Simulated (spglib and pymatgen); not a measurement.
# BaSO₄ in P2₁2₁2₁

```cif
data_Ba4O16S4
_chemical_formula_sum 'Ba4 S4 O16'
_space_group_name_H-M_alt 'P212121'
_space_group_IT_number 19
_space_group_name_Hall 'P 2ac 2ab'
_cell_length_a 6.28511
_cell_length_b 7.07576
_cell_length_c 8.00693
_cell_angle_alpha 90.000
_cell_angle_beta 90.000
_cell_angle_gamma 90.000
loop_
_atom_site_label
_atom_site_type_symbol
_atom_site_symmetry_multiplicity
_atom_site_Wyckoff_symbol
_atom_site_fract_x
_atom_site_fract_y
_atom_site_fract_z
_atom_site_occupancy
Ba1 Ba 4 a 0.21871 0.41663 0.13474 1
S1 S 4 a 0.24378 0.08582 0.62299 1
O1 O 4 a 0.20143 0.21170 0.47942 1
O2 O 4 a 0.28967 0.20152 0.77484 1
O3 O 4 a 0.06913 0.04168 0.09370 1
O4 O 4 a 0.44668 0.03938 0.15250 1
```

**Question.** How many optical modes are there at Γ, of which symmetry, and which show in IR and Raman spectra?

**Answer.** Point group 222, 24 atoms in the primitive cell, 72 modes. Γ = 18A + 18B1 + 18B2 + 18B3. Acoustic: B1 + B2 + B3. IR active: 17B1 + 17B2 + 17B3. Raman active: 18A + 17B1 + 17B2 + 17B3. Silent: none. (Labels as in phonopy's character tables, standard setting.)

Structure: Materials Project mp-1190568, relaxed with DFT. Analysis: spglib and pymatgen, 0.01 Å.
